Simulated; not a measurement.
InBi: one structure

Space group P6₃mc (No. 186); a = b = 4.836 Å, c = 7.940 Å, α = β = 90.00°, γ = 120.00°

```
atom  site  symmetry       x       y       z
----  ----  --------  ------  ------  ------
In      2b       3m.  0.6667  0.3333  0.0001
Bi      2b       3m.  0.3333  0.6667  0.1251
```

Which lines does a powder of this crystal give with Fe Kα radiation (λ = 1.93735 Å)?

Simulated powder pattern, Fe Kα, λ = 1.93735 Å (kinematic, ideal powder, no thermal factors, no anomalous dispersion; the 30 strongest lines at most, above 1 %, up to 2θ = 90°):

| 2θ (°) | d (Å) | I/Imax (%) | hkl |
|---|---|---|---|
| 26.75 | 4.188 | 100 | (1 0 -1 0) |
| 28.25 | 3.970 | 63 | (0002) |
| 30.32 | 3.704 | 92 | (1 0 -1 1) |
| 39.29 | 2.881 | 41 | (1 0 -1 2) |
| 47.24 | 2.418 | 93 | (1 1 -2 0) |
| 51.31 | 2.237 | 95 | (1 0 -1 3) |
| 55.11 | 2.094 | 15 | (2 0 -2 0) |
| 55.95 | 2.065 | 62 | (1 1 -2 2) |
| 57.17 | 2.025 | 18 | (2 0 -2 1) |
| 58.42 | 1.985 | 1.4 | (0004) |
| 63.07 | 1.852 | 11 | (2 0 -2 2) |
| 65.37 | 1.794 | 1.6 | (1 0 -1 4) |
| 72.30 | 1.642 | 37 | (2 0 -2 3) |
| 75.47 | 1.583 | 13 | (2 1 -3 0) |
| 77.22 | 1.552 | 16 | (2 1 -3 1) |
| 78.31 | 1.534 | 4.1 | (1 1 -2 4) |
| 81.45 | 1.485 | 27 | (1 0 -1 5) |
| 82.42 | 1.470 | 11 | (2 1 -3 2) |
| 87.88 | 1.396 | 18 | (3 0 -3 0) |

Relaxed structure: PBE, not spin-polarised, no dispersion term. These elements were put into this structure type; it need not be a real phase. (spglib and pymatgen; tolerance 0.01 Å.)
